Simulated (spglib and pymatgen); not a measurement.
This cell was written in a non-standard basis with a shifted origin.

```xyz
6
Lattice="-5.5713 5.4390 3.5683 6.9240 -5.0153 0.5106 1.5602 3.9189 -0.9245" Properties=species:S:1:pos:R:3 pbc="T T T"
Ge     3.2219     3.0791     1.1717
Ge     5.0986    -2.4378     1.1225
Nd     0.9913     1.2678    -0.1861
Nd     0.4052     4.3888     1.9698
Sc     4.1603     0.3207     1.1471
Sc    -2.8675     3.5884     3.1382
```

Task: Find the space group, the conventional cell and the occupied Wyckoff positions.

Result: Tetragonal, point group 4/mmm, Pearson symbol tI12; the primitive cell holds 6 atoms. Sites, in one of the equivalent choices of origin:

Space group I4/mmm (No. 139); a = b = 4.3182 Å, c = 16.0040 Å, α = β = γ = 90.00°

```csv
atom,site,symmetry,x,y,z
Nd,4e,4mm,0.0000,0.0000,0.3227
Sc,4c,mmm.,0.0000,0.5000,0.0000
Ge,4e,4mm,0.0000,0.0000,0.1223
```

Structure: Materials Project mp-4854, relaxed with DFT. (spglib and pymatgen; tolerance 0.01 Å.)
